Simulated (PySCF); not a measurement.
Gas-phase reaction: 3 SiH₂ = Si₂H₆ + Si

Energies from PySCF, thermal terms from the rigid-rotor harmonic-oscillator model, ideal gas at 1 bar. † marks an energy on the PBE0/def2-TZVP geometry and frequencies; other levels use their own. MP2 and CCSD(T) freeze the core. 6-31G* has spherical d functions here. Open shells (unrestricted): Si (multiplicity 3, electronic degeneracy 9); the rest are closed-shell singlets. Spin-orbit splitting is ignored; it lowers the true energy and changes the entropy of Si. B3LYP is the form with VWN-RPA correlation. MP2 isn't extrapolated to the basis-set limit; its ΔH°(298 K) is -317.5 kJ in def2-SVP and -313.6 kJ in def2-TZVPP. CCSD(T) isn't extrapolated to the basis-set limit; its ΔH°(298 K) is -279.2 kJ in def2-SVP and -278.9 kJ in def2-TZVPP. The harmonic model lacks anharmonicity and excited electronic states, which grow with temperature; levels with a mode under 35 cm⁻¹ are left out. Internal rotation in Si₂H₆ is treated as a harmonic vibration of one conformer, which makes the entropy rough.

```
level                ΔE electronic, kJ  ΔH°(298 K), kJ  ΔS°(298 K), J/K  ΔG°(1200 K), kJ
-------------------  -----------------  --------------  ---------------  ---------------
B3LYP/6-31G*                      -302            -273             -180              -64
CCSD(T)/def2-TZVPP†               -307            -279             -180              -71
MP2/def2-SVP†                     -346            -317             -180             -110
MP2/def2-TZVPP†                   -342            -314             -180             -106
PBE/def2-SVP                      -324            -296             -179              -90
PBE0/def2-QZVP†                   -340            -311             -180             -104
PBE0/def2-TZVP                    -340            -311             -180             -104
LDA/def2-TZVP†                    -340            -312             -180             -104
ωB97X-V/def2-TZVP†                -322            -293             -180              -86
```
ΔH° is lowest at MP2/def2-SVP† and highest at B3LYP/6-31G*. No reference value is set beside these.
